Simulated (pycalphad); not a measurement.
CALPHAD calculation (pycalphad, COST 507 light-alloy database (1999)), 1 atm. The data set is of 1999 and partly superseded. Amounts are mole fractions of atoms.

Task: Give the equilibrium state of Cu-41.29Zn (wt.%) at 890 K.

Result: BCC_A2, fraction 0.670, with 43.0 Zn wt.%; FCC_A1, fraction 0.330, with 37.8 Zn wt.%.

Task: Give the equilibrium state of Cu-41.29Zn (wt.%) at 670 K.

Result: FCC_A1, fraction 0.692, with 39.3 Zn wt.%; BCC_B2, fraction 0.308, with 45.7 Zn wt.%.

FCC_A1 is fcc; BCC_A2 is bcc; BCC_B2 is ordered bcc (B2).
